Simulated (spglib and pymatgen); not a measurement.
Space group Immm (No. 71); a = 3.5047 Å, b = 3.7164 Å, c = 12.7063 Å, α = β = γ = 90.00°

```
atom  site  symmetry       x       y       z
----  ----  --------  ------  ------  ------
Li      2a       mmm  0.0000  0.0000  0.0000
Nd      4i       mm2  0.0000  0.0000  0.3640
H       2b       mmm  0.5000  0.0000  0.0000
O       2d       mmm  0.0000  0.5000  0.0000
O       4i       mm2  0.0000  0.0000  0.1765
```

Decompose the zone-centre vibrations into irreducible representations and say which are IR or Raman active.

Point group mmm, 7 atoms in the primitive cell, 21 modes. Γ = 2Ag + 2B2g + 2B3g + 5B1u + 5B2u + 5B3u. Acoustic: B1u + B2u + B3u. IR active: 4B1u + 4B2u + 4B3u. Raman active: 2Ag + 2B2g + 2B3g. Silent: none. (Labels as in phonopy's character tables, standard setting.)

Which tensor components does the point group allow?


| Property | Value |
|---|---|
| Point group | mmm |
| Centre of inversion | yes |
| Chiral (Sohncke) group | no |
| Spontaneous polarisation | forbidden |
| Dielectric tensor | 3 independent; non-zero ε11, ε22, ε33 |
| Piezoelectric tensor | all zero |
| Elastic tensor | 9 independent; non-zero C11, C12, C13, C22, C23, C33, C44, C55, C66 |

(Cartesian frame: a along x, b in the xy plane; Voigt indices.)

Coordinates from mp-24150 of the Materials Project (computed, not measured). (spglib and pymatgen; tolerance 0.01 Å.)
